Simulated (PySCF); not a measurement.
Gas-phase reaction: AuF ⇌ Au + F

Method: PySCF energies plus ideal-gas RRHO corrections (1 bar). † marks an energy on the PBE0/def2-TZVP geometry and frequencies. CCSD(T) freezes the core. Open shells (unrestricted): Au (multiplicity 2), F (multiplicity 2, electronic degeneracy 6); the rest are closed-shell singlets. Spin-orbit splitting is ignored; it lowers the true energy and changes the entropy of F. Au: scalar-relativistic def2 core potential, no spin-orbit coupling. CCSD(T) isn't extrapolated to the basis-set limit; its ΔH°(298 K) is 234.8 kJ in def2-SVP and 267.2 kJ in def2-TZVPP. The harmonic model lacks anharmonicity and excited electronic states, which grow with temperature; levels with a mode under 35 cm⁻¹ are left out. Warning, large T1 diagnostic: AuF (CCSD(T)/def2-SVP†).

ΔH° and ΔS° at 298 K: CCSD(T)/def2-SVP† 235 kJ, 99 J/K; PBE/def2-TZVP† 308 kJ, 99 J/K; PBE0/def2-QZVP† 273 kJ, 99 J/K.

Q: With the heat capacities included, give log10 K (1 bar) at 500, 800, 1000, 1200, 1600 K from CCSD(T)/def2-SVP†, PBE/def2-TZVP†, PBE0/def2-QZVP†.

A: 
```
T (K)  CCSD(T)/def2-SVP†  PBE/def2-TZVP†  PBE0/def2-QZVP†
-----  -----------------  --------------  ---------------
500                -19.3           -27.0            -23.4
800                -10.1           -14.8            -12.6
1000                -6.9           -10.8             -9.0
1200                -4.9            -8.0             -6.5
1600                -2.2            -4.6             -3.5
```
